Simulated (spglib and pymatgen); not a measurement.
# PrTl(PSe$_{3}$)$_{2}$ structure problem

Space group P2₁/c (No. 14); a = 12.5364 Å, b = 7.8329 Å, c = 12.0422 Å, α = 90.00°, β = 109.44°, γ = 90.00°

| atom | site | symmetry | x | y | z |
|---|---|---|---|---|---|
| Pr | 4e | 1 | 0.3501 | 0.6030 | 0.0949 |
| Tl | 4e | 1 | 0.1267 | 0.4122 | 0.3748 |
| P | 4e | 1 | 0.3220 | 0.0965 | 0.2549 |
| P | 4e | 1 | 0.2083 | 0.8811 | 0.2689 |
| Se | 4e | 1 | 0.1283 | 0.7846 | 0.0871 |
| Se | 4e | 1 | 0.6715 | 0.1856 | 0.1310 |
| Se | 4e | 1 | 0.5522 | 0.4735 | 0.3142 |
| Se | 4e | 1 | 0.2115 | 0.2901 | 0.1394 |
| Se | 4e | 1 | 0.4087 | 0.1927 | 0.4366 |
| Se | 4e | 1 | 0.1076 | 0.9820 | 0.3716 |

Task: Which reflections appear in the electron diffraction pattern down [001]?

Result: one of each Friedel pair, out to 0.42 1/Å (kinematic intensities, thin crystal, no double diffraction; above 0.5 % of the strongest):

```
hkl     g (1/Å)   d (Å)  I (%)
------  -------  ------  -----
100       0.085  11.822    5.8
110       0.153   6.530    3.2
1 -1 0    0.153   6.530    3.2
200       0.169   5.911     23
210       0.212   4.718    3.3
2 -1 0    0.212   4.718    3.3
300       0.254   3.941    2.3
220       0.306   3.265     10
2 -2 0    0.306   3.265     10
400       0.338   2.955    100
320       0.360   2.778    0.7
3 -2 0    0.360   2.778    0.7
410       0.362   2.765     15
4 -1 0    0.362   2.765     15
230       0.419   2.388     26
2 -3 0    0.419   2.388     26
```

Structure: Materials Project mp-1195020, relaxed with DFT. By spglib and pymatgen, symprec 0.01 Å.
